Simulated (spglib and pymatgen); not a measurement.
**Er₂Ti₂O₇ structure problem**

```cif
data_Er16O56Ti16
_chemical_formula_sum 'Er16 Ti16 O56'
_space_group_name_H-M_alt 'Fd-3m :1'
_space_group_IT_number 227
_space_group_name_Hall 'F 4d 2 3 -1d'
_cell_length_a 10.03608
_cell_length_b 10.03608
_cell_length_c 10.03608
_cell_angle_alpha 90.000
_cell_angle_beta 90.000
_cell_angle_gamma 90.000
loop_
_atom_site_label
_atom_site_type_symbol
_atom_site_symmetry_multiplicity
_atom_site_Wyckoff_symbol
_atom_site_fract_x
_atom_site_fract_y
_atom_site_fract_z
_atom_site_occupancy
Er1 Er 16 d 0.62500 0.62500 0.62500 1
Ti1 Ti 16 c 0.12500 0.12500 0.12500 1
O1 O 8 b 0.50000 0.50000 0.50000 1
O2 O 48 f 0.00000 0.00000 0.20677 1
```

Question: Treat the ions as point charges Er +3, Ti +4, O -2: what are the Madelung potentials and the lattice sum per formula unit?

Answer: Ewald energy -444.59 eV per Er2Ti2O7 (-42896 kJ/mol). Potentials: Er (16d) -31.67 V, Ti (16c) -45.30 V, O (8b) 23.07 V, O (48f) 24.22 V (zero of potential: the cell average). This is the point-charge term alone, without repulsion, polarisation or covalency.

The structure is the DFT-relaxed one (GGA, GGA+U or r2SCAN) of Materials Project entry mp-5889. By spglib and pymatgen, symprec 0.01 Å.
